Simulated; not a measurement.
# Pt(100) / 1 layer Au(100) / Pt(100): resistance against film thickness

Wanted: interface resistance and thickness dependence for Pt(100) / 1 layer Au(100) / Pt(100).

Method: plane-wave DFT, LDA, PAW files; ballistic transport by layer matching (Landauer), zero bias; PAW set soft_1.

This is a report of a sequence of runs, with most program output left out.

## Step 1: Set-up

The cell holds 10 atoms: 9 Pt and 1 Au. Cell: a = 2.773 Å, b = 2.773 Å, c = 19.853 Å, α = 90.0°, β = 90.0°, γ = 90.0°. It derives from Pt and Au. Regions: lead, 9 atoms (9 Pt); films, 1 atom (1 Au). The structure is stacked along c, and the current runs across the ab planes.

## Step 2: With 1 layer

The film is laid into the lead at the lead's in-plane lattice, and the cell closes on the lead's own image. The mesh across the current, 26×26, is finer than the density's, because channels open and close sharply across the zone. Energies from -1 to 1 eV in steps of 0.036 eV cover the slope of the Fermi function at 300 K, so the program can form a conductance.

input.yaml

```yaml
crystal:
  lattice:
    - [2.7731313745, 0.0, 0.0]
    - [0.0, 2.7731313745, 0.0]
    - [0.0, 0.0, 19.8531612356]
  atoms:
    - { symbol: Pt, position: [0.0, 0.0, 0.0493850822] }
    - { symbol: Pt, position: [0.5, 0.5, 0.1481552467] }
    - { symbol: Pt, position: [0.0, 0.0, 0.2469254111] }
    - { symbol: Pt, position: [0.5, 0.5, 0.3456955756] }
    - { symbol: Au, position: [0.0, 0.0, 0.4506149178] }
    - { symbol: Pt, position: [0.5, 0.5, 0.55553426] }
    - { symbol: Pt, position: [0.0, 0.0, 0.6543044244] }
    - { symbol: Pt, position: [0.5, 0.5, 0.7530745889] }
    - { symbol: Pt, position: [0.0, 0.0, 0.8518447533] }
    - { symbol: Pt, position: [0.5, 0.5, 0.9506149178] }
kpoints:
  mp_grid: { grid: [13, 13, 2] }
hamiltonian:
  xc: lda
  pseudopotentials: { kind: paw, paw: { folder: soft_1 }, xc_functional: pbe }
scf:
  occupations: { method: fermi_dirac, width: 0.1 }
output:
  transmission: { leads: [[0, 1]], kmesh: [26, 26], e_range: [-1.0, 1.0], de: 0.036 }
  write_potential: true
  write_density: true
  volumetric_format: npy
  elf: true
```

Command:

```console
dft run input.yaml --threads 4 --pin off --max-ram 8192MiB --backend cpu --events-out ev --progress --plain --runs-dir out
```

It took 2.2 min on 4 threads of AMD EPYC 7B13 (Zen 3), shared host; peak memory 1.1 GiB.

Numbers from this step:

* free energy: -123082.8992 eV
* energy at zero smearing: -123082.6434 eV
* Fermi energy: 22.67 eV
* cell area: 7.690 Å²
* step of the lead's potential: 4.4 meV
* ballistic conductance of the lead: 2.21e15 S/m²
* estimated errors of the lead's conductance: 0, 4.9, 1.2 % (band edges, k-mesh, distance from neutral)
* lead conductance per cell: 2.194 G₀
* conductance of the junction: 1.14e15 S/m²
* junction conductance per cell: 1.136 G₀
* estimated errors of the junction's conductance: 0.3, 0.1, 4.1, 3, 1.1 % (energy step, band edges, k-mesh, leads' steps, distance from neutral)
* area resistance that the stack adds (contact term taken off, spin by spin): 0.4211 fΩ m²

Per spin. Table of transmission, zone mean by energy, zero at the Fermi level:

```csv
energy (eV),"transmission, zone mean"
-1.000,1.15
-0.928,1.14
-0.856,1.18
-0.820,1.22
-0.784,1.18
-0.712,1.19
-0.676,1.19
-0.604,1.19
-0.532,1.24
-0.460,1.22
-0.388,1.27
-0.316,1.27
-0.244,1.26
-0.208,1.27
-0.172,1.27
-0.100,1.25
-0.028,1.19
0.008,1.14
0.080,0.948
0.152,0.882
0.224,0.819
0.296,0.787
0.368,0.768
0.440,0.749
0.512,0.755
0.584,0.776
0.656,0.792
0.692,0.791
0.764,0.803
0.836,0.803
0.908,0.803
0.980,0.803
```

Per spin. Table of open channels, zone mean, lead by energy, zero at the Fermi level:

```
energy (eV)  open channels, zone mean, lead
     -1.000                            1.95
     -0.964                            1.98
     -0.892                            1.99
     -0.856                            1.98
     -0.784                            2.01
     -0.748                            1.92
     -0.676                            1.96
     -0.640                            1.98
     -0.568                            2.08
     -0.532                            2.14
     -0.460                            2.15
     -0.424                            2.26
     -0.352                            2.36
     -0.316                            2.37
     -0.244                            2.39
     -0.208                            2.47
     -0.136                            2.39
     -0.100                            2.47
     -0.028                            2.34
      0.008                            2.18
      0.080                            1.76
      0.116                            1.61
      0.188                            1.37
      0.224                            1.32
      0.296                            1.14
      0.332                            1.13
      0.404                            1.03
      0.440                            1.03
      0.512                           0.854
      0.548                           0.865
      0.620                           0.901
      0.656                           0.889
      0.728                           0.859
      0.764                           0.859
      0.836                           0.859
      0.872                           0.859
      0.944                           0.859
      0.980                           0.859
```

Transmission over k1 and k2. At 0.0080 eV from the Fermi level.

Values, 12 rows by 16 columns, each cell a mean:
```
0.74 0.72 0.62 0.99 1.30 1.01 0.62 0.72 1.10 0.63 0.69 1.22 1.23 0.86 0.54 0.79
0.25 0.79 1.26 1.27 1.26 1.22 1.10 1.18 1.33 1.12 1.13 1.27 1.24 1.31 1.12 0.57
1.27 1.11 1.23 1.42 1.43 1.34 1.13 1.18 1.35 1.09 1.22 1.39 1.43 1.38 1.13 1.17
1.54 0.97 1.23 1.30 1.42 1.44 1.31 1.13 1.12 1.17 1.39 1.44 1.39 1.20 1.17 1.18
1.25 0.45 1.12 1.06 1.17 1.32 1.42 1.39 1.43 1.40 1.40 1.25 1.14 1.01 0.92 0.69
0.59 1.11 1.29 1.33 1.24 1.10 1.41 1.63 1.93 1.54 1.31 1.09 1.30 1.31 1.27 0.94
0.80 0.71 1.16 1.15 1.12 1.17 1.39 1.44 1.64 1.44 1.33 1.11 1.14 1.12 1.06 0.66
1.47 0.59 1.16 1.16 1.33 1.42 1.40 1.27 1.26 1.31 1.44 1.39 1.29 1.07 1.00 0.86
1.50 1.19 1.25 1.37 1.44 1.41 1.23 1.12 1.20 1.10 1.33 1.44 1.43 1.30 1.22 1.33
0.82 0.99 1.26 1.41 1.36 1.21 1.05 1.17 1.35 1.07 1.10 1.28 1.39 1.39 1.14 0.91
0.16 0.68 1.06 1.11 1.19 0.99 0.74 1.04 1.31 0.84 0.76 1.16 1.13 1.14 0.93 0.54
1.41 0.56 0.22 1.00 1.46 1.45 1.18 0.69 0.67 0.88 1.31 1.49 1.37 0.65 0.19 0.89
```
Columns: k1 (b1) from -0.5 to 0.462; rows upwards: k2 (b2) from -0.5 to 0.462.

Open channels over k1 and k2. At 0.0080 eV from the Fermi level.

Ten even steps from '0' (0.00) to '9' (4.00):
```
52207799995559555999977022
02277775500059500055777722
00755557555599955557555570
57755555522277722255555577
97755555552277722555555577
99755555555277725555555579
99575555555577755555555759
99555555555555555555555559
99052555555555555555552509
95052255555555555555522505
55052225555555555555222505
55597777555557555557777955
59997777555579755557777999
55597777555557555557777955
55052225555555555555222505
95052255555555555555522505
99052555555555555555552509
99555555555555555555555559
99575555555577755555555759
99755555555277725555555579
97755555552277722555555577
57755555522277722255555577
00755557555599955557555570
02277775500059500055777722
52207799995559555999977022
95005999999555559999995005
```
Columns: k1 (b1) from -0.5 to 0.462; rows upwards: k2 (b2) from -0.5 to 0.462.

Valence density in the ca plane at fractional y = 0.000, with atoms of Pt and Au within 0.2 Å of it. It is the smooth field of the valence electrons, not physical close to the nuclei.

Values in units of 1e0 e/Å³, 5 rows by 16 columns, each cell a mean:
```
3.9 5.3 0.3 0.2 4.3 4.9 0.3 0.2 4.0 6.1 0.3 0.2 3.2 6.0 0.4 0.2
0.8 1.0 0.3 0.3 0.8 0.9 0.3 0.3 0.8 1.1 0.3 0.3 0.7 1.1 0.3 0.3
0.4 0.4 0.3 0.3 0.4 0.4 0.3 0.3 0.3 0.4 0.3 0.3 0.3 0.4 0.3 0.3
1.6 2.1 0.3 0.3 1.7 2.0 0.3 0.2 1.6 2.3 0.3 0.3 1.3 2.4 0.3 0.3
5.1 6.8 0.3 0.2 5.6 6.3 0.3 0.2 5.4 8.2 0.3 0.2 4.1 7.7 0.4 0.2
```
Columns run along c (16.0 Å, from fractional 0.00 to 0.81 of the cell), rows up along a (2.8 Å). Atoms in or near the plane, at fractional coordinates: Pt at (0.05, 0.00), Pt at (0.25, 0.00), Au at (0.45, 0.00), Pt at (0.65, 0.00).

Electrostatic potential energy in the ca plane at fractional y = 0.000, with atoms of Pt and Au within 0.2 Å of it. With pseudopotentials it is smooth inside the atoms' cores, unlike the true potential.

Ten even steps from '0' (-48 eV) to '9' (26 eV), each cell a mean:
```
62002799999610027999997422379999983001599999
85225899999842258999998644589999996324799999
98778999999987789999999877899999998778999999
99999999999999999999999999999999999999999999
99889999999998899999999988999999999889999999
96446999999864479999999755699999997546899999
73003799999720038999997433479999984102699999
61001699999500017999996322369999972000599999
```
Columns run along c (16.0 Å, from fractional 0.00 to 0.81 of the cell; values clipped at the 3rd and 97th percentile), rows up along a (2.8 Å). Atoms in or near the plane, at fractional coordinates: Pt at (0.05, 0.00), Pt at (0.25, 0.00), Au at (0.45, 0.00), Pt at (0.65, 0.00).

ELF in the ca plane at fractional y = 0.000, with atoms of Pt and Au within 0.2 Å of it. It is the smooth field of the valence electrons, not physical close to the nuclei.

Values, 5 rows by 16 columns, each cell a mean:
```
0.47 0.52 0.22 0.19 0.48 0.50 0.21 0.18 0.46 0.53 0.21 0.18 0.44 0.53 0.24 0.18
0.29 0.32 0.24 0.24 0.30 0.31 0.24 0.24 0.29 0.32 0.23 0.24 0.28 0.33 0.24 0.24
0.25 0.26 0.25 0.26 0.26 0.26 0.25 0.26 0.22 0.23 0.24 0.26 0.25 0.27 0.25 0.26
0.35 0.39 0.23 0.22 0.36 0.38 0.23 0.21 0.35 0.40 0.22 0.22 0.33 0.41 0.24 0.22
0.51 0.55 0.21 0.19 0.52 0.54 0.20 0.17 0.51 0.60 0.21 0.17 0.48 0.57 0.24 0.17
```
Columns run along c (16.0 Å, from fractional 0.00 to 0.81 of the cell), rows up along a (2.8 Å). Atoms in or near the plane, at fractional coordinates: Pt at (0.05, 0.00), Pt at (0.25, 0.00), Au at (0.45, 0.00), Pt at (0.65, 0.00).

The lead's potential steps by 4.4 meV from period to period, small in itself. The program estimates the junction's conductance to 4.1 % from the k-mesh, 1.1 % from the leads' distance from neutral and 3 % from their steps.

By hand: 1/G − 1/G_lead = 1/1.145 − 1/2.21 = 0.421 fΩ m² with G in 10¹⁵ S/m².

## Step 3: With 3 layers, k-mesh 13×13×1, film layers 3

The stack now holds 3 film layers; the k-mesh follows the cell, and the energies span -0.27 to 0.27 eV.

System of this step: Pt(100) / 3 layers Au(100) / Pt(100). The cell holds 12 atoms: 9 Pt and 3 Au. Its edges and angles: a = 2.773 Å, b = 2.773 Å, c = 24.263 Å, α = 90.0°, β = 90.0°, γ = 90.0°. It derives from Pt and Au. Regions: lead, 9 atoms (9 Pt); films, 3 atoms (3 Au). The structure is stacked along c, and the current runs across the ab planes.

input.yaml

```yaml
crystal:
  lattice:
    - [2.7731313745, 0.0, 0.0]
    - [0.0, 2.7731313745, 0.0]
    - [0.0, 0.0, 24.2632837069]
  atoms:
    - { symbol: Pt, position: [0.0, 0.0, 0.0404087926] }
    - { symbol: Pt, position: [0.5, 0.5, 0.1212263779] }
    - { symbol: Pt, position: [0.0, 0.0, 0.2020439632] }
    - { symbol: Pt, position: [0.5, 0.5, 0.2828615485] }
    - { symbol: Au, position: [0.0, 0.0, 0.3687106299] }
    - { symbol: Au, position: [0.5, 0.5, 0.4595912074] }
    - { symbol: Au, position: [0.0, 0.0, 0.5504717849] }
    - { symbol: Pt, position: [0.5, 0.5, 0.6363208663] }
    - { symbol: Pt, position: [0.0, 0.0, 0.7171384515] }
    - { symbol: Pt, position: [0.5, 0.5, 0.7979560368] }
    - { symbol: Pt, position: [0.0, 0.0, 0.8787736221] }
    - { symbol: Pt, position: [0.5, 0.5, 0.9595912074] }
kpoints:
  mp_grid: { grid: [13, 13, 1] }
hamiltonian:
  xc: lda
  pseudopotentials: { kind: paw, paw: { folder: soft_1 }, xc_functional: pbe }
scf:
  occupations: { method: fermi_dirac, width: 0.1 }
output:
  transmission:
    leads: [[0, 1]]
    kmesh: [26, 26]
    e_range: [-0.27, 0.27]
    de: 0.036
  write_potential: true
  write_density: true
  volumetric_format: npy
```

Wall time 74 s (4 threads); peak memory 1.1 GiB.

This step gave:

```
free energy                                                                : -148815.6639 eV
energy at zero smearing                                                    : -148815.4031 eV
Fermi energy                                                               : 22.23 eV
step of the lead's potential                                               : 5 meV
ballistic conductance of the lead                                          : 2.22e15 S/m²
estimated errors of the lead's conductance                                 : 0, 4.9, 0.6 % (band edges, k-mesh, distance from neutral)
lead conductance per cell                                                  : 2.206 G₀
conductance of the junction                                                : 6.98e14 S/m²
junction conductance per cell                                              : 0.6923 G₀
estimated errors of the junction's conductance                             : 0.6, 0, 3.8, 3.9, 0.2 % (energy step, band edges, k-mesh, leads' steps, distance from neutral)
area resistance that the stack adds (contact term taken off, spin by spin) : 0.9837 fΩ m²
```

Per spin. Transmission, zone mean against energy, zero at the Fermi level:

```csv
energy (eV),"transmission, zone mean"
-0.270,0.722
-0.234,0.741
-0.198,0.745
-0.162,0.719
-0.126,0.682
-0.090,0.724
-0.054,0.714
-0.018,0.699
0.018,0.687
0.054,0.670
0.090,0.661
0.126,0.667
0.162,0.671
0.198,0.669
0.234,0.668
0.270,0.678
```

The conductance of the junction is 7.0e14 S/m², 39 % under the 1.1e15 S/m² of the last finished run.

## Step 4: With 5 layers, k-mesh 13×13×1, film layers 5

The stack now holds 5 film layers; the k-mesh follows the cell, and the energies span -0.27 to 0.27 eV.

System of this step: Pt(100) / 5 layers Au(100) / Pt(100). The cell holds 14 atoms: 9 Pt and 5 Au. Its edges and angles: a = 2.773 Å, b = 2.773 Å, c = 28.673 Å, α = 90.0°, β = 90.0°, γ = 90.0°. It derives from Pt and Au. Regions: lead, 9 atoms (9 Pt); films, 5 atoms (5 Au). The structure is stacked along c, and the current runs across the ab planes.

input.yaml, the sections that differ from step 3:

```yaml
crystal:
  lattice:
    - [2.7731313745, 0.0, 0.0]
    - [0.0, 2.7731313745, 0.0]
    - [0.0, 0.0, 28.6734061782]
  atoms:
    - { symbol: Pt, position: [0.0, 0.0, 0.0341937053] }
    - { symbol: Pt, position: [0.5, 0.5, 0.1025811158] }
    - { symbol: Pt, position: [0.0, 0.0, 0.1709685264] }
    - { symbol: Pt, position: [0.5, 0.5, 0.2393559369] }
    - { symbol: Au, position: [0.0, 0.0, 0.3120009727] }
    - { symbol: Au, position: [0.5, 0.5, 0.3889036337] }
    - { symbol: Au, position: [0.0, 0.0, 0.4658062947] }
    - { symbol: Au, position: [0.5, 0.5, 0.5427089557] }
    - { symbol: Au, position: [0.0, 0.0, 0.6196116168] }
    - { symbol: Pt, position: [0.5, 0.5, 0.6922566526] }
    - { symbol: Pt, position: [0.0, 0.0, 0.7606440631] }
    - { symbol: Pt, position: [0.5, 0.5, 0.8290314736] }
    - { symbol: Pt, position: [0.0, 0.0, 0.8974188842] }
    - { symbol: Pt, position: [0.5, 0.5, 0.9658062947] }
# kpoints, hamiltonian, scf, output: as in step 3
```

Run time: 86 s. Hardware: 4 threads; peak memory 1.3 GiB.

This step gave:

```
free energy                                                                : -174548.4109 eV
energy at zero smearing                                                    : -174548.1460 eV
Fermi energy                                                               : 21.93 eV
step of the lead's potential                                               : 5.3 meV
estimated errors of the lead's conductance                                 : 0, 4.9, 1 % (band edges, k-mesh, distance from neutral)
lead conductance per cell                                                  : 2.199 G₀
conductance of the junction                                                : 7.03e14 S/m²
junction conductance per cell                                              : 0.6974 G₀
estimated errors of the junction's conductance                             : 0.3, 0.1, 6, 4.8, 0.3 % (energy step, band edges, k-mesh, leads' steps, distance from neutral)
area resistance that the stack adds (contact term taken off, spin by spin) : 0.9718 fΩ m²
```

Per spin. The transmission, zone mean by energy, zero at the Fermi level:

```csv
energy (eV),"transmission, zone mean"
-0.270,0.710
-0.234,0.710
-0.198,0.711
-0.162,0.698
-0.126,0.697
-0.090,0.731
-0.054,0.726
-0.018,0.703
0.018,0.694
0.054,0.672
0.090,0.654
0.126,0.677
0.162,0.662
0.198,0.667
0.234,0.664
0.270,0.672
```

The conductance of the junction is 7.0e14 S/m², 0.74 % over the 7.0e14 S/m² of the last finished run, within the error estimates, leads' steps apart, of 3.8 and 6 %.

## Step 5: With 7 layers, k-mesh 13×13×1, film layers 7

The stack now holds 7 film layers; the k-mesh follows the cell, and the energies span -0.27 to 0.27 eV.

System of this step: Pt(100) / 7 layers Au(100) / Pt(100). The cell holds 16 atoms: 9 Pt and 7 Au. Cell: a = 2.773 Å, b = 2.773 Å, c = 33.084 Å, α = 90.0°, β = 90.0°, γ = 90.0°. It derives from Pt and Au. Regions: lead, 9 atoms (9 Pt); films, 7 atoms (7 Au). The structure is stacked along c, and the current runs across the ab planes.

input.yaml, the sections that differ from step 4:

```yaml
crystal:
  lattice:
    - [2.7731313745, 0.0, 0.0]
    - [0.0, 2.7731313745, 0.0]
    - [0.0, 0.0, 33.0835286494]
  atoms:
    - { symbol: Pt, position: [0.0, 0.0, 0.0296355933] }
    - { symbol: Pt, position: [0.5, 0.5, 0.0889067799] }
    - { symbol: Pt, position: [0.0, 0.0, 0.1481779665] }
    - { symbol: Pt, position: [0.5, 0.5, 0.2074491531] }
    - { symbol: Au, position: [0.0, 0.0, 0.2704104122] }
    - { symbol: Au, position: [0.5, 0.5, 0.3370617437] }
    - { symbol: Au, position: [0.0, 0.0, 0.4037130752] }
    - { symbol: Au, position: [0.5, 0.5, 0.4703644067] }
    - { symbol: Au, position: [0.0, 0.0, 0.5370157382] }
    - { symbol: Au, position: [0.5, 0.5, 0.6036670697] }
    - { symbol: Au, position: [0.0, 0.0, 0.6703184012] }
    - { symbol: Pt, position: [0.5, 0.5, 0.7332796603] }
    - { symbol: Pt, position: [0.0, 0.0, 0.7925508469] }
    - { symbol: Pt, position: [0.5, 0.5, 0.8518220335] }
    - { symbol: Pt, position: [0.0, 0.0, 0.9110932201] }
    - { symbol: Pt, position: [0.5, 0.5, 0.9703644067] }
# kpoints, hamiltonian, scf, output: as in step 4
```

Wall time 1.7 min (4 threads); peak memory 1.6 GiB.

This step gave:

* free energy: -200281.1471 eV
* energy at zero smearing: -200280.8670 eV
* Fermi energy: 21.71 eV
* step of the lead's potential: 5.2 meV
* estimated errors of the lead's conductance: 0, 4.9, 0.8 % (band edges, k-mesh, distance from neutral)
* lead conductance per cell: 2.203 G₀
* conductance of the junction: 6.99e14 S/m²
* junction conductance per cell: 0.6939 G₀
* estimated errors of the junction's conductance: 0.1, 0, 4.9, 2.3, 0.2 % (energy step, band edges, k-mesh, leads' steps, distance from neutral)
* area resistance that the stack adds (contact term taken off, spin by spin): 0.9798 fΩ m²

Per spin. Transmission, zone mean against energy, zero at the Fermi level:

```csv
energy (eV),"transmission, zone mean"
-0.270,0.690
-0.234,0.689
-0.198,0.694
-0.162,0.711
-0.126,0.681
-0.090,0.710
-0.054,0.720
-0.018,0.703
0.018,0.689
0.054,0.672
0.090,0.663
0.126,0.675
0.162,0.661
0.198,0.659
0.234,0.659
0.270,0.671
```

The conductance of the junction is 7.0e14 S/m², 0.50 % under the 7.0e14 S/m² of the last finished run, within the error estimates, leads' steps apart, of 6 and 4.9 %.

(Part 1 of 2 ends here.)

[Logs are printed without paths, hosts, clocks, repeated set-up lines and the standing remarks that a program may print on its own settings, such as how far it seeks lower states.]

[Hosts, paths, dates, database ids (printed as entryN), source tags and the programs' standing remarks are cut or masked in the printed files.]
